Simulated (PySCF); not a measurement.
Gas-phase reaction: AgF ⇌ Ag + F

Energies from PySCF, thermal terms from the rigid-rotor harmonic-oscillator model, ideal gas at 1 bar. † marks an energy on the PBE0/def2-TZVP geometry and frequencies; other levels use their own. Open shells (unrestricted): Ag (multiplicity 2), F (multiplicity 2, electronic degeneracy 6); the rest are closed-shell singlets. Spin-orbit splitting is ignored; it lowers the true energy and changes the entropy of F. B3LYP is the form with VWN-RPA correlation. Ag: scalar-relativistic def2 core potential, no spin-orbit coupling. The harmonic model lacks anharmonicity and excited electronic states, which grow with temperature; levels with a mode under 35 cm⁻¹ are left out.

| level | ΔE electronic, kJ | ΔH°(298 K), kJ | ΔS°(298 K), J/K | ΔG°(2000 K), kJ |
|---|---|---|---|---|
| B3LYP/def2-TZVP† | 309 | 310 | 98 | 103 |
| HF/def2-TZVP† | 156 | 156 | 98 | -51 |
| PBE/def2-SVP | 343 | 343 | 98 | 136 |
| PBE0/def2-TZVP | 305 | 305 | 98 | 99 |
| r2SCAN/def2-TZVP† | 325 | 325 | 98 | 118 |
ΔH° is lowest at HF/def2-TZVP† and highest at PBE/def2-SVP. No reference value is set beside these.
